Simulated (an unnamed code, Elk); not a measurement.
# Bonding as seen by X-rays: Ti3Mo

The structure of Ti3Mo used here is made up (a known structure type with other elements) and was relaxed beforehand with PBE. The aim is the Fourier transform of its all-electron density, F(hkl), set beside the sum over free spherical atoms that refinements use.

Calculated with Elk 11.2.3 (patched build); DFT, PBE, all-electron APW+lo, Dirac cores, scalar-relativistic bands, static density, no spin.

This account leaves out most program logs.

The structure was built from a prototype and need not be the compound's stable phase.

## (1) Set-up

Symmetry: Amm2, No. 38, orthorhombic system. Conventional cell: a = 8.803 Å, b = 3.112 Å, c = 4.895 Å, α = 90.00°, β = 90.00°, γ = 90.00°. Nearest to Mo lie 4 Ti at 2.60 Å and 4 Mo at 2.90 Å. Nearest to Ti lie 2 Mo at 2.60 Å and 7 Ti at 2.86 to 2.98 Å. Nearest to Ti lie 12 Ti at 2.86 to 3.11 Å. Farther neighbours are not listed.

Coordinates:

```cif
data_structure
_symmetry_space_group_name_H-M 'Amm2'
_symmetry_Int_Tables_number 38
_cell_length_a 8.8034
_cell_length_b 3.1124
_cell_length_c 4.8955
_cell_angle_alpha 90.000
_cell_angle_beta 90.000
_cell_angle_gamma 90.000
_cell_volume 134.13
loop_
_atom_site_label
_atom_site_type_symbol
_atom_site_symmetry_multiplicity
_atom_site_Wyckoff_symbol
_atom_site_fract_x
_atom_site_fract_y
_atom_site_fract_z
_atom_site_occupancy
Mo1 Mo 2 b 0.50000 0.50000 0.77864 1
Ti1 Ti 4 c 0.73608 0.50000 0.28248 1
Ti2 Ti 2 a 0.00000 0.50000 0.66380 1
```

## (2) Ground state and structure factors

An all-electron density is needed, since X-rays see the cores too. Task 0 finds the density and task 195 Fourier-transforms it; tshift is off so that phases refer to the origin typed.

The input, elk.in:

```
tasks
  0
  195

xctype
  20

spinpol
  .false.

rgkmax
  7.0

gmaxvr
  14.0

lmaxo
  7

lmaxapw
  8

swidth
  0.002

tshift
  .false.

ramdisk
  .false.

hmaxvr
  5.5

maxscl
  120

epspot
  1e-06

sppath
  './'

avec
  16.63597411590 0.00000000000 0.00000000000
  0.00000000000 2.94076210491 4.62554296221
  -0.00000000000 -2.94076210491 4.62554296221

atoms
  2
  'Mo.in'
  1
  0.5000000000 0.2786430594 0.2786430594   0.000000 0.000000 0.000000
  'Ti.in'
  3
  0.7360762615 0.7824803863 0.7824803863   0.000000 0.000000 0.000000
  0.2639237385 0.7824803863 0.7824803863   0.000000 0.000000 0.000000
  0.0000000000 0.1637961680 0.1637961680   0.000000 0.000000 0.000000

ngridk
  3 8 8
```

On the command line:

```bash
OMP_NUM_THREADS=4 elk
```

Elapsed: 68 s, on 4 threads of AMD EPYC 7R13 (Zen 3), shared host; peak memory 0.19 GiB; 3.9 min of CPU time.

SFACRHO.OUT:

```text

h k l indices transformed by vhmat matrix:
   1.000000000       0.000000000       0.000000000    
   0.000000000       1.000000000       0.000000000    
   0.000000000       0.000000000       1.000000000    

      h      k      l  multipl.   |H|            Re(F)            Im(F)           |F|

      0      0      0      1   0.0000000       108.00000      0.86185999E-18   108.00000    
      1      0      0      2  0.37768665      -23.397979      0.62919769E-14   23.397979    
     -2      0      0      2  0.75537330       19.415542     -0.22802468E-13   19.415542    
     -3      0      0      2   1.1330599      -8.8048358     -0.94511976E-14   8.8048358    
      0      0     -1      2   1.2659139       8.9921582      -15.010563       17.497883    
      0      1      0      2   1.2659139       8.9921582       15.010563       17.497883    
      1      1      0      4   1.3210546       13.580127      -16.110221       21.070337    
     -1      0     -1      4   1.3210546       13.580127       16.110221       21.070337    
      0      1      1      1   1.3583671      -67.077359      -10.174575       67.844631    
      0     -1     -1      1   1.3583671      -67.077359       10.174575       67.844631    
      1      1      1      2   1.4098966       25.535105       26.178916       36.570168    
      1     -1     -1      2   1.4098966       25.535105      -26.178916       36.570168    
     -2      0     -1      4   1.4741529      -3.9245473      -73.683220       73.787662    
      2      0      1      4   1.4741529      -3.9245473       73.683220       73.787662    
      4      0      0      2   1.5107466       74.770518     -0.65941108E-13   74.770518    
     -2      1      1      2   1.5542683      -9.3232350       13.732083       16.597976    
     -2     -1     -1      2   1.5542683      -9.3232350      -13.732083       16.597976    
     -3     -1      0      4   1.6989299       14.299339       24.761730       28.593957
```

Elk indexes on the primitive cell of elk.in and gives |H| = 4π sin θ/λ in inverse bohr. Below, one row stands for each form hkl of the conventional cell (m members, Friedel mates merged), F is for one primitive cell and the density is static (no thermal factor). Free-atom factors are Waasmaier and Kirfel's, and R is Σm||F|−|F'||/Σm|F|.

```tsv
hkl	m	sin θ/λ (Å⁻¹)	abs F, DFT	neutral atoms	diff.	abs of complex diff.
100	2	0.057	23.398	23.464	-0.066	0.066
200	2	0.114	19.416	19.599	-0.184	0.184
300	2	0.170	8.805	8.979	-0.174	0.174
011	4	0.190	17.498	17.620	-0.122	0.129
111	8	0.199	21.070	21.182	-0.111	0.115
002	2	0.204	67.845	68.283	-0.438	0.442
102	4	0.212	36.570	36.814	-0.243	0.257
211	8	0.222	73.788	74.540	-0.752	0.752
400	2	0.227	74.770	75.648	-0.877	0.877
202	4	0.234	16.598	16.782	-0.184	0.224
311	8	0.256	28.594	28.773	-0.179	0.179
302	4	0.266	24.667	24.900	-0.233	0.236
500	2	0.284	26.760	27.038	-0.278	0.278
411	8	0.296	16.478	16.508	-0.030	0.045
402	4	0.305	55.422	55.593	-0.171	0.178
020	2	0.321	65.371	65.464	-0.093	0.093
120	4	0.326	16.879	16.972	-0.093	0.093
600	2	0.341	17.822	17.836	-0.014	0.014
220	4	0.341	14.960	14.930	+0.030	0.030
511	8	0.342	10.739	10.653	+0.086	0.110
013	4	0.346	12.460	12.470	-0.010	0.096
502	4	0.350	36.991	37.092	-0.101	0.114
```

## (3) The highest occupied states alone

An energy window below the Fermi level keeps the highest occupied states, to see at which angles they scatter; shallow core shells can lie inside it and anion s states outside. No new self-consistency is needed.

elk.in: that of step 2 with these lines changed.

```diff
@@ -1,3 +1,2 @@
 tasks
-  0
   195
@@ -40,2 +39,5 @@
 
+wsfac
+  -0.224570 0.626670
+
 sppath
```

On the command line:

```bash
OMP_NUM_THREADS=4 elk
```

Run time: 6.8 s. Hardware: 4 threads; peak memory 0.19 GiB.

States within 15 eV below the Fermi level hold 18.00 electrons; any levels below the window count with the cores. Their amplitudes can exceed the total, where window and core parts have opposite phase:

```tsv
hkl	sin θ/λ (Å⁻¹)	abs F, window	abs F, all
100	0.057	2.424	23.398
200	0.114	1.399	19.416
300	0.170	0.106	8.805
011	0.190	0.701	17.498
111	0.199	0.765	21.070
002	0.204	2.928	67.845
102	0.212	1.306	36.570
211	0.222	2.562	73.788
400	0.227	2.384	74.770
202	0.234	0.632	16.598
```

## (4) Another functional

The difference from free atoms is small, so it is set against the change that PBEsol makes.

elk.in: that of step 3 with these lines changed.

```diff
@@ -1,2 +1,3 @@
 tasks
+  0
   195
@@ -4,3 +5,3 @@
 xctype
-  20
+  22
 
@@ -39,5 +40,2 @@
 
-wsfac
-  -0.224570 0.626670
-
 sppath
```

On the command line:

```bash
OMP_NUM_THREADS=4 elk
```

Elapsed: 67 s, on 4 threads; peak memory 0.19 GiB; 3.7 min of CPU time.

Against the first run R = 0.01 %; the largest change is -0.034 at 020.

## (5) Basis size

The basis and the expansions that go with it are enlarged, to see whether the differences are converged.

elk.in: that of step 4 with these lines changed.

```diff
@@ -5,3 +5,3 @@
 xctype
-  22
+  20
 
@@ -11,12 +11,12 @@
 rgkmax
-  7.0
+  8.5
 
 gmaxvr
-  14.0
+  18.0
 
 lmaxo
-  7
+  9
 
 lmaxapw
-  8
+  10
```

On the command line:

```bash
OMP_NUM_THREADS=4 elk
```

Run time: 2.7 min. Hardware: 4 threads; peak memory 0.29 GiB; 9.5 min of CPU time.

Against the first run R = 0.01 %; the largest change is +0.011 at 400.

## (6) A coarser k-mesh

About half the k-points along each axis test the sampling.

elk.in: that of step 5 with these lines changed.

```diff
@@ -11,12 +11,12 @@
 rgkmax
-  8.5
+  7.0
 
 gmaxvr
-  18.0
+  14.0
 
 lmaxo
-  9
+  7
 
 lmaxapw
-  10
+  8
 
@@ -60,2 +60,2 @@
 ngridk
-  3 8 8
+  2 4 4
```

On the command line:

```bash
OMP_NUM_THREADS=4 elk
```

The job ended after 29 s (4 threads; peak memory 0.19 GiB).

Against the first run R = 0.02 %; the largest change is +0.047 at 400.

## (7) Settings against the effect

```tsv
run	R against the first run (%)	R against neutral atoms, low angle (%)	wall time
PBE, rgkmax 7	0.00	0.81	68 s
PBEsol	0.01	0.84	67 s
rgkmax 8.5 with larger expansions	0.01	0.80	2.7 min
k-mesh 2×4×4	0.02	0.81	29 s
```

## (8) What came out

- R against neutral atoms, sin θ/λ < 0.3 Å⁻¹: 0.81 %
- R against neutral atoms, 0.3 to 0.73 Å⁻¹: 0.30 %

In words: Independent neutral atoms miss the calculated amplitudes by R = 0.81 % below 0.3 Å⁻¹ and 0.30 % from there to 0.73 Å⁻¹; by shells, 0.58 % below 0.15 Å⁻¹ (2 forms), 0.82 % 0.15 to 0.3 (12 forms), 0.41 % 0.3 to 0.45 (30 forms), 0.27 % above 0.45 (105 forms). Bonding, aspherical density and the tables' own atoms all enter these figures, and the runs don't part them. The largest change of an amplitude is -0.88 electrons, at 400. R counts amplitudes alone; phases shift too. The window's part falls from 18.0 electrons at the origin to at most 0.41 between 0.45 and 0.73 Å⁻¹. Below 0.3 Å⁻¹ the changes that finished (PBEsol, rgkmax 8.5 with larger expansions and k-mesh 2×4×4) move F by R = 0.03 % at most, against the 0.81 % that separates it from free atoms. These runs have no spin, though d or f shells may be open. Part of the difference isn't bonding: the tables are fits to free atoms and ions calculated by other methods than this functional. Thermal motion, anomalous dispersion and extinction are left out.

[Logs are printed without paths, hosts, clocks, repeated set-up lines and the standing remarks that a program may print on its own settings, such as how far it seeks lower states.]

[Hosts, paths, dates, database ids (printed as entryN), source tags and the programs' standing remarks are cut or masked in the printed files.]
